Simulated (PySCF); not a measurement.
Ligands exchanged one at a time, Sn Br-C2H5. All species are isolated molecules in the gas phase. One relaxed conformer stands for each flexible species; it need not be the lowest. Strings in code marks are SMILES.

The numbers are results of PySCF 2.14.0 with PBE-D3(BJ)/def2-TZVP // B3LYP-D3(BJ)/def2-SVP, not measurements. All candidates: neutral, multiplicity 1. Excitations are Tamm–Dancoff values on a coarser integration grid. The basis has no diffuse functions, so Rydberg states are missing or too high.

| Property | Result |
|---|---|
| S1 excitation (TDA) | 5.70 eV |
| T1 excitation (TDA) | 5.39 eV |
| HOMO | -5.83 eV |

Q: Name which member has these values.
A) `C[CH2][Sn]([CH2]C)([CH2]C)[CH2]C`
B) `C[CH2][Sn]([Br])([Br])[Br]` (C–C–Sn–Br torsion 60°)
C) `C[CH2][Sn]([Br])([Br])[CH2]C` (C–C–Sn–Br torsion 165°, Br–Sn–C–C torsion -58°)

A: A, `C[CH2][Sn]([CH2]C)([CH2]C)[CH2]C`. The others give `C[CH2][Sn]([Br])([Br])[Br]` (C–C–Sn–Br torsion 60°): 3.78 eV, 3.48 eV, -7.13 eV; `C[CH2][Sn]([Br])([Br])[CH2]C` (C–C–Sn–Br torsion 165°, Br–Sn–C–C torsion -58°): 4.67 eV, 4.04 eV, -6.53 eV
